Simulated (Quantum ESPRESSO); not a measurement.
**Cost against accuracy: ecutwfc for Zr₃O (P1, 8 atoms in the cell)**

Cell: a = 5.6500 Å, b = 5.6500 Å, c = 5.1939 Å, α = 90.00°, β = 90.00°, γ = 120.00°.

Method: PBEsol, GBRV 1.5 ultrasoft (PBESOL) pseudopotentials (plane waves; Quantum ESPRESSO).

Base settings: ecutwfc = 40 Ry; ecutrho = 320 Ry; occupations = smearing; smearing = cold; degauss = 0.0036749 Ry; potentials = {Zr: zr_pbesol_v1.uspp.F.UPF, O: o_pbesol_v1.2.uspp.F.UPF}; K_POINTS = automatic 3 3 3 0 0 0; conv_thr = 1e-11 Ry; mixing_beta = 0.4.

Misses are taken against the tightest run, 80 Ry (ecutrho: 320 Ry → 640 Ry), which need not be fully converged itself. The energy is the free energy per atom.

The count of work is k-points × plane waves × bands × iterations; it is no time, and leaves out set-up, grids and terms that scale otherwise. Core times come from one kind of shared machine and are given to one figure; runs under 30 s give none.

The starting cell comes from a database of computed structures (which also holds hypothetical and non-ambient phases and stackings), without a prior relaxation at this level. Its atoms were displaced at random from the sites of space group no. 182. In the base run, with a pressure of about -4 GPa the cell is away from its equilibrium volume at this level. Without a gap this mesh is coarse (it stands for a supercell whose shortest vector is 16 Å).

| ecutwfc | energy less reference (meV/atom) | pressure less reference (GPa) | largest difference in the force on any atom (eV/Å) | count of work / reference | core time / reference (rough) |
|---|---|---|---|---|---|
| 16 Ry (ecutrho: 320 Ry → 128 Ry) | 2663.58 | -79.08 | 0.310 | 0.086 | – |
| 20 Ry (ecutrho: 320 Ry → 160 Ry) | 807.24 | -28.08 | 0.063 | 0.13 | 0.07 |
| 24 Ry (ecutrho: 320 Ry → 192 Ry) | 245.88 | -10.49 | 0.023 | 0.16 | 0.09 |
| 28 Ry (ecutrho: 320 Ry → 224 Ry) | 68.66 | -3.73 | 0.007 | 0.21 | 0.2 |
| 32 Ry (ecutrho: 320 Ry → 256 Ry) | 17.88 | -1.08 | 0.001 | 0.27 | 0.2 |
| 36 Ry (ecutrho: 320 Ry → 288 Ry) | 6.09 | -0.19 | 0.001 | 0.28 | 0.2 |
| 40 Ry | 4.14 | 0.01 | 0.001 | 0.33 | 0.2 |
| 46 Ry (ecutrho: 320 Ry → 368 Ry) | 3.47 | -0.01 | 0.000 | 0.41 | 0.3 |
| 52 Ry (ecutrho: 320 Ry → 416 Ry) | 2.33 | -0.03 | 0.000 | 0.49 | 0.3 |
| 60 Ry (ecutrho: 320 Ry → 480 Ry) | 0.94 | -0.01 | 0.000 | 0.61 | 0.4 |
| 70 Ry (ecutrho: 320 Ry → 560 Ry) | 0.36 | 0.02 | 0.000 | 0.77 | 0.4 |
| 80 Ry (ecutrho: 320 Ry → 640 Ry) | 0.00 | 0.00 | 0.000 | 1.0 | 1 |

Coarsest setting among those run that, with all tighter ones, holds the energy within 10 meV/atom of the reference: 36 Ry (ecutrho: 320 Ry → 288 Ry), off by 6.1 meV/atom; it needs 0.28 of the reference's count of work and about 0.2 of the reference's time.

Coarsest setting among those run that, with all tighter ones, holds the energy within 2 meV/atom of the reference: 60 Ry (ecutrho: 320 Ry → 480 Ry), off by 0.94 meV/atom; its saving against the reference is no more than about a factor of 2 in the count of work.

The step from 20 Ry (ecutrho: 320 Ry → 160 Ry) to 40 Ry: it takes the miss in the energy from 810 to 4.1 meV/atom, for 2.7 times the count of work and roughly 3 times the time.
